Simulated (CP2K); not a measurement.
CP2K 2026.2, DFT, PBE, Gaussian and plane waves, DZVP-MOLOPT bases, GTH-PBE potentials: diamond-structure Si, atoms displaced (Si64), 64 atoms. Basis and mesh were picked for this test and aren't claimed converged.

```yaml
cell: 10.86, 10.86, 10.86 Å; 90, 90, 90°
distance_to_the_nearest_atom: 2.25 to 2.37 Å
task: scf
basis: Si=DZVP-MOLOPT-SR-GTH-q4
GLOBAL/RUN_TYPE: ENERGY_FORCE
GLOBAL/PRINT_LEVEL: LOW
QS/METHOD: GPW
QS/EPS_DEFAULT: 1e-12
MGRID/CUTOFF: 280 Ry
MGRID/REL_CUTOFF: 50 Ry
SCF/SCF_GUESS: ATOMIC
SCF/EPS_SCF: 1e-06
SCF/OUTER_SCF/EPS_SCF: 1e-06
GLOBAL/PREFERRED_DIAG_LIBRARY: ELPA (default)
SCF/OT/ALGORITHM: STRICT (default)
MGRID/NGRIDS: 4 (default)
basis_functions: 832
```

Hardware: Intel Xeon 6 (Granite Rapids), 96 cores on 1 socket, 2 hardware threads a core, 3 L3 cache groups, 3 NUMA nodes.

Wall times, medians of two to five repeats, each run alone on the node (launch to exit). Processes are pinned to neighbouring cores unless said otherwise. Build: conda-forge: MPICH, OpenMP, OpenBLAS, FFTW, ScaLAPACK, ELPA, COSMA, DBCSR on BLAS. Other compilers and libraries give other times. Scratch files lie in a memory file system.

All on 32 ranks. Base settings, kept where nothing else is said: SCF/MAX_SCF = 25, SCF/OT/MINIMIZER = DIIS, SCF/OT/PRECONDITIONER = FULL_SINGLE_INVERSE, SCF/OUTER_SCF/MAX_SCF = 12, SCF/OT/PRECOND_SOLVER = DEFAULT (default), SCF/OT/N_HISTORY_VEC = 7 (default) (SCF/OT/ENERGY_GAP not set). The settings tried:
- SCF/MAX_SCF = 10, SCF/OUTER_SCF/MAX_SCF = 30
- SCF/OT/PRECONDITIONER = FULL_ALL
- SCF/OT/PRECOND_SOLVER = INVERSE_UPDATE
- SCF/MAX_SCF = 5, SCF/OUTER_SCF/MAX_SCF = 60
- SCF/MAX_SCF = 300, SCF/OUTER_SCF/MAX_SCF = 1
- the base settings
- SCF/OT/N_HISTORY_VEC = 3
- SCF/OT/MINIMIZER = BROYDEN, SCF/OT/PRECONDITIONER = FULL_ALL
- SCF/OT/MINIMIZER = SD, SCF/OT/PRECONDITIONER = FULL_ALL
- SCF/OT/MINIMIZER = CG, SCF/OT/PRECONDITIONER = FULL_ALL
- SCF/OT/PRECONDITIONER = FULL_SINGLE
- SCF/OT/PRECONDITIONER = FULL_ALL, SCF/OT/ENERGY_GAP = 0.1

Problem. Which setting needs the fewest SCF steps (line-search steps included), and is it also the fastest?

Solution. Fewest SCF steps (line-search steps included), with those close behind: SCF/OT/PRECONDITIONER = FULL_ALL (44); SCF/MAX_SCF = 10, SCF/OUTER_SCF/MAX_SCF = 30 (44); SCF/MAX_SCF = 5, SCF/OUTER_SCF/MAX_SCF = 60 (46); SCF/OT/PRECONDITIONER = FULL_ALL, SCF/OT/ENERGY_GAP = 0.1 (48). Shortest time: SCF/MAX_SCF = 10, SCF/OUTER_SCF/MAX_SCF = 30, 8.9 s; level within 8 % or the scatter of repeats: SCF/OT/PRECONDITIONER = FULL_ALL; SCF/MAX_SCF = 5, SCF/OUTER_SCF/MAX_SCF = 60. All converged.

| setting | SCF steps (line-search steps included) | wall time |
|---|---|---|
| SCF/MAX_SCF = 10, SCF/OUTER_SCF/MAX_SCF = 30 | 44 | 8.9 s |
| SCF/OT/PRECONDITIONER = FULL_ALL | 44 | 9.1 s |
| SCF/MAX_SCF = 5, SCF/OUTER_SCF/MAX_SCF = 60 | 46 | 9.4 s |
| SCF/OT/PRECONDITIONER = FULL_ALL, SCF/OT/ENERGY_GAP = 0.1 | 48 | 9.8 s |
| SCF/OT/PRECOND_SOLVER = INVERSE_UPDATE | 50 | 10 s |
| the base settings | 53 | 10 s |
| SCF/OT/MINIMIZER = BROYDEN, SCF/OT/PRECONDITIONER = FULL_ALL | 54 | 11 s |
| SCF/OT/N_HISTORY_VEC = 3 | 58 | 11 s |
| SCF/OT/MINIMIZER = CG, SCF/OT/PRECONDITIONER = FULL_ALL | 80 | 12 s |
| SCF/OT/PRECONDITIONER = FULL_SINGLE | 65 | 13 s |
| SCF/OT/MINIMIZER = SD, SCF/OT/PRECONDITIONER = FULL_ALL | 152 | 21 s |
| SCF/MAX_SCF = 300, SCF/OUTER_SCF/MAX_SCF = 1 | 133 | 24 s |

2 planned settings were not run, for want of time.
